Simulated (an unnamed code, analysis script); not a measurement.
**MnPt: moments against volume**

How do the moments of MnPt answer to compression and expansion?

Main program and level: unnamed code; PBE, PAW set soft_1.

### 1. The structure

The structure is tetragonal, space group P4/mmm (No. 123). Conventional cell: a = 2.830 Å, b = 2.830 Å, c = 3.660 Å, α = 90.00°, β = 90.00°, γ = 90.00°. Mn has 8 Pt at 2.71 Å and 4 Mn at 2.83 Å nearest. Pt has 8 Mn at 2.71 Å and 4 Pt at 2.83 Å nearest. Farther neighbours are not listed.

Structure file:

```cif
data_structure
_symmetry_space_group_name_H-M 'P 1'
_symmetry_Int_Tables_number 1
_cell_length_a 2.8300
_cell_length_b 2.8300
_cell_length_c 3.6600
_cell_angle_alpha 90.000
_cell_angle_beta 90.000
_cell_angle_gamma 90.000
_cell_volume 29.31
loop_
_atom_site_label
_atom_site_type_symbol
_atom_site_fract_x
_atom_site_fract_y
_atom_site_fract_z
_atom_site_occupancy
Mn1 Mn 0.00000 0.00000 0.00000 1
Pt2 Pt 0.50000 0.50000 0.50000 1
```

### 2. Two spin channels first

A collinear run comes first: it shows whether moments survive, and how large they are.

input.yaml reads:

```yaml
crystal:
  lattice:
    - [2.83, 0.0, 0.0]
    - [0.0, 2.83, 0.0]
    - [0.0, 0.0, 3.66]
  atoms:
    - { symbol: Mn, position: [0.0, 0.0, 0.0], spin: 3.5 }
    - { symbol: Pt, position: [0.5, 0.5, 0.5] }
magnetization:
  spin_polarized: true
kpoints:
  mp_grid: { grid: [12, 12, 9] }
hamiltonian:
  xc: pbe
  pseudopotentials: { kind: paw, paw: { folder: soft_1 } }
scf:
  occupations: { method: fermi_dirac, width: 0.05 }
  max_iter: 120
  convergence: { dr2_threshold: 1.0e-08 }
  lower_state_search: "off"
```

Launch:

```sh
$ dft run input.yaml --threads 2 --pin off --max-ram 5120MiB --backend cpu --events-out ev --progress --plain --runs-dir out
```

Numbers of over 12 decimals in the logs are rounded to 6 here.

Output:

```text
Engine: dft, x86_64-unknown-linux-gnu
Pseudopotentials: kind: paw
Pseudopotential: Mn, paw, valence charge 15, recommended cutoff 420 eV (normal), soft_1/Mn.paw
Pseudopotential: Pt, paw, valence charge 18, recommended cutoff 420 eV (normal), soft_1/Pt.paw
Functional definition: PBE
  parameter kappa = 0.804
  parameter beta = 0.066725
  exchange = pbe_x(kappa = kappa, mu = beta*pi^2/3)
  correlation = pbe_c(beta = beta)
Crystal: 2 atoms, lattice volume = 29.313 Å³
Basis set: ecut = 420 eV, 545 PW (Γ)
Bands: 23, of which v1, the nominal top of the filled ones, is band 17 counted from 1 (16 counted from 0)
Symmetry: 16 space group operations
Space group: P4/mmm (ITA 123), of the structure as read, at distance tolerance 3.1e-5 Å
Magnetic group: BNS 123.339 (UNI 999), of the structure as read, at distance tolerance 3.1e-5 Å
k-points: 140 of 1296
Non-local potential: Mn, projectors of the file, l = 0: 3, l = 1: 2, l = 2: 3, l = 3: 1
Non-local potential: Pt, projectors of the file, l = 0: 3, l = 1: 2, l = 2: 2, l = 3: 1
PAW form: soft (Blöchl's): semilocal exchange-correlation on the pseudo side does not see the compensation charge
PAW one-centre angular grid: Mn, 590 points (default); XC on 64 Gauss nodes
PAW one-centre angular grid: Pt, 590 points (default); XC on 64 Gauss nodes
Initial density: superposition of atomic densities (chi_scale 0.1, normalization cell)
Starting moments: Σ|m| = 3.5 μB on 1 of 2 sites
Initial wavefunctions: pseudopotential atomic-orbital guess
Functional: x = pbe(κ = 0.804, μ = 0.219515), c = pbe(β = 0.066725)
SCF iter   1: F=—  HF=-16425.869613 eV  |F-HF|=—  |Δ(HF+E_count)|=         —  Δρ=1.34e-1 (↑8.61e-2 ↓1.34e-1)  dr2=2.11e1  dr2_m=3.18e-1  M=2.692 μB ∫|m|=2.835 μB  β_m=0.30  ethr=3.10e-3  ⟨swp⟩=4.5  Hψ=24120  notcnv=0
preconditioner: auto → none  [metal: Δε(μ)=0.006 eV  Ē_g=8.786 eV  σ=0.050 eV  W_gap=0.03  n_scr=6 (ndim 8)  ℏωp=28.3 eV  f_vac=0.000  D(μ)=2.98/eV (n_scr^D=36)  sad-step TF]
SCF iter   2: F=—  HF=-16424.353399 eV  |F-HF|=—  |Δ(HF+E_count)|=    1.52e0  Δρ=4.94e-2 (↑3.43e-2 ↓4.94e-2)  dr2=1.35e0  dr2_m=6.26e-2  M=3.736 μB ∫|m|=3.776 μB  β_m=0.30  ethr=3.10e-3  ⟨swp⟩=3.1  Hψ=13953  notcnv=0  defer=214
SCF iter   3: F=—  HF=-16424.069881 eV  |F-HF|=—  |Δ(HF+E_count)|=   2.84e-1  Δρ=2.65e-2 (↑2.65e-2 ↓2.62e-2)  dr2=5.14e-2  dr2_m=1.63e-1  M=3.919 μB ∫|m|=3.969 μB  β_m=0.30  ethr=3.10e-3  ⟨swp⟩=2.2  Hψ=11514  notcnv=0  defer=289
SCF iter   4: F=—  HF=-16424.096762 eV  |F-HF|=—  |Δ(HF+E_count)|=   2.69e-2  Δρ=2.45e-2 (↑2.45e-2 ↓2.21e-2)  dr2=1.46e-2  dr2_m=1.37e-1  M=4.013 μB ∫|m|=4.068 μB  β_m=0.30  ethr=1.56e-4  ⟨swp⟩=2.1  Hψ=8486  notcnv=0  defer=291
Mixer restart at iter 4: flushing history
spin-set hold released at iteration 4 (the charge has settled, or the pull on large starting moments outlasts its swing): the magnetisation degrees of freedom join the quasi-Newton model from the next iteration; the mixer history was flushed
SCF iter   5: F=—  HF=-16424.119611 eV  |F-HF|=—  |Δ(HF+E_count)|=   2.28e-2  Δρ=2.03e-2 (↑1.84e-2 ↓2.03e-2)  dr2=1.45e-2  dr2_m=9.56e-2  M=4.077 μB ∫|m|=4.135 μB  β_m=0.65  ethr=4.41e-5  ⟨swp⟩=1.5  Hψ=7478  notcnv=0  defer=291
SCF iter   6: F=—  HF=-16424.272980 eV  |F-HF|=—  |Δ(HF+E_count)|=   1.53e-1  Δρ=2.82e-2 (↑2.82e-2 ↓2.52e-2)  dr2=1.09e0  dr2_m=7.53e-3  M=4.048 μB ∫|m|=4.134 μB  β_m=0.17  ethr=4.38e-5  ⟨swp⟩=2.9  Hψ=13139  notcnv=0  defer=296  recentre
SCF iter   7: F=—  HF=-16424.143754 eV  |F-HF|=—  |Δ(HF+E_count)|=   1.29e-1  Δρ=1.25e-2 (↑1.25e-2 ↓1.17e-2)  dr2=1.68e-3  dr2_m=3.81e-2  M=4.136 μB ∫|m|=4.204 μB  β_m=0.46  ethr=4.38e-5  ⟨swp⟩=2.4  Hψ=14537  notcnv=0  defer=301
SCF iter   8: F=—  HF=-16424.158050 eV  |F-HF|=—  |Δ(HF+E_count)|=   1.43e-2  Δρ=2.08e-3 (↑1.58e-3 ↓2.08e-3)  dr2=9.39e-4  dr2_m=7.97e-4  M=4.237 μB ∫|m|=4.323 μB  β_m=0.51  ethr=5.09e-6  ⟨swp⟩=2.0  Hψ=12302  notcnv=0  defer=304
SCF iter   9: F=—  HF=-16424.158309 eV  |F-HF|=—  |Δ(HF+E_count)|=   2.59e-4  Δρ=3.27e-4 (↑3.27e-4 ↓2.65e-4)  dr2=5.04e-5  dr2_m=1.30e-5  M=4.231 μB ∫|m|=4.315 μB  β_m=0.67  ethr=2.84e-6  ⟨swp⟩=1.6  Hψ=6995  notcnv=0  defer=304
SCF iter  10: F=—  HF=-16424.158335 eV  |F-HF|=—  |Δ(HF+E_count)|=   2.54e-5  Δρ=1.65e-4 (↑1.65e-4 ↓1.12e-4)  dr2=1.84e-5  dr2_m=1.67e-6  M=4.232 μB ∫|m|=4.315 μB  β_m=0.59  ethr=1.53e-7  ⟨swp⟩=2.0  Hψ=8905  notcnv=0  defer=304
SCF iter  11: F=—  HF=-16424.158337 eV  |F-HF|=—  |Δ(HF+E_count)|=   1.98e-6  Δρ=4.17e-5 (↑2.46e-5 ↓4.17e-5)  dr2=7.73e-7  dr2_m=2.06e-7  M=4.233 μB ∫|m|=4.317 μB  β_m=0.63  ethr=5.58e-8  ⟨swp⟩=2.3  Hψ=9260  notcnv=0  defer=304
SCF iter  12: F=—  HF=-16424.158341 eV  |F-HF|=—  |Δ(HF+E_count)|=   4.46e-6  Δρ=1.56e-5 (↑7.06e-6 ↓1.56e-5)  dr2=1.33e-7  dr2_m=2.16e-8  M=4.233 μB ∫|m|=4.317 μB  β_m=0.81  ethr=2.34e-9  ⟨swp⟩=2.1  Hψ=9146  notcnv=0  defer=304
iter 13 met the thresholds in force, and the SCF goes on: an eigenvalue changes by 0.28 meV, over its tolerance of 0.16 meV (output.eigenvalues, Limitations)
SCF iter  13: F=-16424.158341 eV  HF=-16424.158341 eV  |F-HF|=2.87e-9  |Δ(HF+E_count)|=   2.75e-8  Δρ=3.17e-6 (↑8.56e-7 ↓3.17e-6)  dr2=4.17e-9  dr2_m=7.82e-10  M=4.233 μB ∫|m|=4.317 μB  β_m=0.91  ethr=3.03e-11  ⟨swp⟩=1.6  Hψ=16569  notcnv=0
SCF iter  14: F=-16424.158341 eV  HF=-16424.158341 eV  |F-HF|=6.04e-10  |Δ(HF+E_count)|=  5.24e-10  Δρ=9.32e-7 (↑9.32e-7 ↓5.21e-7)  dr2=6.57e-10  dr2_m=1.87e-11  M=4.233 μB ∫|m|=4.317 μB  ethr=1.26e-11  ⟨swp⟩=1.0  Hψ=15774  notcnv=0
SCF 1 converged in 14 iterations: F = -16424.158341 eV  dr2 = 6.57e-10
  greatest PAW one-centre occupation: 1.000 electrons in one spin orbital (limit 2), on the Mn atom at site 0 (counted from 0), in its partial waves of l = 1
SCF converged after 14 iterations
an eigenvalue changed by more than its tolerance at an iteration that met the thresholds in force, so the SCF went on 1 time: the last check found none over its tolerance
Magnetization: 4.2330 μB (18.6165 up, 14.3835 down)
Absolute magnetization: 4.3176 μB (∫|ρ↑−ρ↓|, with the PAW one-centre terms)
Spin contamination: 0.0878 ħ² per cell (⟨S²⟩ above its minimum at these occupations)
Per-site moments (μB) at R_I (Å): [(3.754859, 1.118579), (0.391327, 1.118579)]
Free energy (F): -16424.158341 eV
Harris-Foulkes:  -16424.158341 eV  (|F-HF|=6.04e-10)
Internal energy: -16424.146950 eV  (E = F + TS)
E sigma→0 (E₀):  -16424.152645 eV
Entropy (-TS):   -0.011391 eV (-5.696 meV/atom)
Fermi energy:    19.362121 eV
--- Per-component energies (eV) ---
  E_band       = -371.913638
  E_kinetic    = 912.260809
  E_local      = -3532.896748  (includes V_loc(G=0)·N_el)
  E_nonlocal   = 665.603925
  E_hartree    = 1331.792408
  E_xc         = -341.027611
  E_vxc        = -410.284597  (∫ρ·V_xc dr)
  E_paw        = -10813.335282  (= ΣΔE_a)
  E_vpaw       = -670.182763  (= ΣTr[D̂ρ^β])
  E_aug_tail   = 0.001289  (compensation charges beyond the density's cutoff)
  E_ewald      = -4646.545741
  E_smearing   = -0.011391  (= −TS)
  E_closure    = 0.000000  (closes the sum)
  Σ components = -16424.158341   (vs F -16424.158341, Δ=0.00e0)
```

Run time: 27 s. Hardware: 2 threads of Intel Xeon at 2.50GHz (Skylake/Cascade Lake), shared host; peak memory 0.4 GiB.

The column dr2 measures how far the density is from self-consistency, as an energy; F and HF (Harris–Foulkes) agree once it is small.

Spin moment in the atom's sphere by atom:

```
atom  spin moment in the atom's sphere (μB)
 Mn1                                   3.75
 Pt2                                   0.39
```

Tables count atoms from 1; parts of the log count from 0.

The run ends ferromagnetic, with a net moment of 4.23 μB a cell. With one Mn atom carrying the moment, parallel order of its images is forced by the cell, not found.

### 3. The same state on a denser mesh

Levels at the Fermi energy are partly filled, so moments and energy differences can hang on the k-mesh, and the state is solved again on a denser one.

input.yaml, the sections that differ from step 2:

```yaml
crystal:
  lattice:
    - [2.83, 0.0, 0.0]
    - [0.0, 2.83, 0.0]
    - [0.0, 0.0, 3.66]
  atoms:
    - { symbol: Mn, position: [0.0, 0.0, 0.0], spin: 3.75 }
    - { symbol: Pt, position: [0.5, 0.5, 0.5] }
kpoints:
  mp_grid: { grid: [14, 14, 11] }
basis:
  ecutwfc: 420.0
checkpoint:
  read: start
  write: ck
  compress: false
  write_wavefunctions: false
  write_every: 100000
# magnetization, hamiltonian, scf: as in step 2
```

Output:

```text
[...]
SCF converged after 8 iterations
Magnetization: 4.1683 μB (18.5842 up, 14.4158 down)
Absolute magnetization: 4.2654 μB (∫|ρ↑−ρ↓|, with the PAW one-centre terms)
[...]
Per-site moments (μB) at R_I (Å): [(3.727039, 1.118579), (0.365565, 1.118579)]
Free energy (F): -16424.158234 eV
[...]
Internal energy: -16424.147662 eV  (E = F + TS)
E sigma→0 (E₀):  -16424.152948 eV
Entropy (-TS):   -0.010572 eV (-5.286 meV/atom)
Fermi energy:    19.336544 eV
[...]
```

It took 27 s on 2 threads; peak memory 0.46 GiB; 26 s of CPU time.

Spin moment in the atom's sphere by atom:

```
atom  spin moment in the atom's sphere (μB)
 Mn1                                   3.73
 Pt2                                   0.37
```

The run ends ferromagnetic, with a net moment of 4.17 μB a cell, against 4.23 μB on the first mesh.

The cell's volume is scaled by the factor named; fractional positions stay, and energies count from the lowest run.

### 4. Factor 0.82, typed moments

Three starts at each size show whether high-spin, low-spin and non-magnetic states coexist. One mesh, built for the smallest cell, and one cutoff serve all sizes, so that energies can be subtracted.

input.yaml, the sections that differ from step 3:

```yaml
crystal:
  lattice:
    - [2.64885216, 0.0, 0.0]
    - [0.0, 2.64885216, 0.0]
    - [0.0, 0.0, 3.42572399]
  atoms:
    - { symbol: Mn, position: [0.0, 0.0, 0.0], spin: 3.5 }
    - { symbol: Pt, position: [0.5, 0.5, 0.5] }
output:
  stress: true
# magnetization, kpoints, hamiltonian, scf, basis: as in step 3
# checkpoint: removed
```

Launch:

```sh
$ dft run input.yaml --threads 1 --pin off --max-ram 2560MiB --backend cpu --events-out ev --progress --plain --runs-dir out
```

Output:

```text
Warning: output.stress: scf.convergence.dr2_threshold = 1e-8 eV is looser than the 2e-10 eV advised for a printed stress (1e-10 eV for each atom of the cell: 2). What an SCF threshold leaves in a stress goes as its square root, and in the free energy as the threshold itself, and one threshold admits the most on a small cell: [figures from the program's tests cut] Set scf.convergence.dr2_threshold to 2e-10 eV or tighter. The threshold is an SCF's pass mark: one that does not reach it within its budget of iterations ends unconverged, or closes short of it on a stop that the run arms, and scf.convergence.dr2_threshold's page says what that costs each kind of run
[...]
Crystal: 2 atoms, lattice volume = 24.036 Å³
Basis set: ecut = 420 eV, 487 PW (Γ)
Bands: 23, of which v1, the nominal top of the filled ones, is band 17 counted from 1 (16 counted from 0)
Symmetry: 16 space group operations
[...]
k-points: 216 of 2156
[...]
Starting moments: Σ|m| = 3.5 μB on 1 of 2 sites
[...]
SCF iter   1: F=—  HF=-16425.638169 eV  |F-HF|=—  |Δ(HF+E_count)|=         —  Δρ=1.79e-1 (↑9.22e-2 ↓1.79e-1)  dr2=2.19e1  dr2_m=1.09e0  M=2.193 μB ∫|m|=2.363 μB  β_m=0.30  ethr=3.10e-3  ⟨swp⟩=5.0  Hψ=39030  notcnv=0
[...]
SCF iter  19: F=-16423.395958 eV  HF=-16423.395958 eV  |F-HF|=1.02e-10  |Δ(HF+E_count)|=   2.50e-9  Δρ=1.05e-6 (↑1.05e-6 ↓8.72e-7)  dr2=1.89e-10  dr2_m=1.64e-10  M=2.127 μB ∫|m|=2.188 μB  ethr=2.02e-11  ⟨swp⟩=3.5  Hψ=26443  notcnv=0
SCF 1 converged in 19 iterations: F = -16423.395958 eV  dr2 = 1.89e-10
[...]
SCF converged after 19 iterations
Magnetization: 2.1274 μB (17.5637 up, 15.4363 down)
Absolute magnetization: 2.1892 μB (∫|ρ↑−ρ↓|, with the PAW one-centre terms)
[...]
Per-site moments (μB) at R_I (Å): [(1.907806, 1.046979), (0.186864, 1.046979)]
Free energy (F): -16423.395958 eV
[...]
Internal energy: -16423.377671 eV  (E = F + TS)
E sigma→0 (E₀):  -16423.386815 eV
Entropy (-TS):   -0.018287 eV (-9.143 meV/atom)
Fermi energy:    24.659235 eV
[...]
--- Stress (GPa, compression-positive) ---
       36.161288       0.000000       0.000000
        0.000000      36.161288       0.000000
        0.000000       0.000000      54.769972
  P = ⅓ Tr σ = 42.3642 GPa (423.642 kbar)
```

It took 78 s on 1 thread; peak memory 0.45 GiB.

It ends ferromagnetic, with 1.91 μB on the largest site.

### 5. Factor 0.82, starting moments cut to 30 %

A self-consistent run from these starting moments shows which magnetic state they lead to.

Edit input.yaml of step 4 so:

```diff
@@ -6,3 +6,3 @@
   atoms:
-    - { symbol: Mn, position: [0.0, 0.0, 0.0], spin: 3.5 }
+    - { symbol: Mn, position: [0.0, 0.0, 0.0], spin: 1.05 }
     - { symbol: Pt, position: [0.5, 0.5, 0.5] }
```

Output:

```text
[...]
Crystal: 2 atoms, lattice volume = 24.036 Å³
Basis set: ecut = 420 eV, 487 PW (Γ)
Bands: 22, of which v1, the nominal top of the filled ones, is band 17 counted from 1 (16 counted from 0)
Symmetry: 16 space group operations
[...]
k-points: 216 of 2156
[...]
Internal energy: -16423.377672 eV  (E = F + TS)
E sigma→0 (E₀):  -16423.386815 eV
Entropy (-TS):   -0.018286 eV (-9.143 meV/atom)
Fermi energy:    24.659228 eV
[...]
--- Stress (GPa, compression-positive) ---
       36.161908       0.000000       0.000000
        0.000000      36.161908       0.000000
        0.000000       0.000000      54.770284
  P = ⅓ Tr σ = 42.3647 GPa (423.647 kbar)
[key lines of the parts left out:]
SCF converged after 20 iterations
Magnetization: 2.1274 μB (17.5637 up, 15.4363 down)
Free energy (F): -16423.395958 eV
```

Elapsed: 78 s, on 1 thread; peak memory 0.44 GiB.

It ends ferromagnetic, with 1.91 μB on the largest site.

(Continued in part 2 of 2.)

[Logs and program files are shortened in this print: banners, set-up blocks, solver, clock and traceback lines can be left out without a mark of their own.]

[Logs are printed without paths, hosts, clocks, repeated set-up lines and the standing remarks that a program may print on its own settings, such as how far it seeks lower states.]

[Hosts, paths, dates, database ids (printed as entryN), source tags and the programs' standing remarks are cut or masked in the printed files.]

[Where the input sets lower_state_search to off, the program did not look for lower states, so one may exist.]
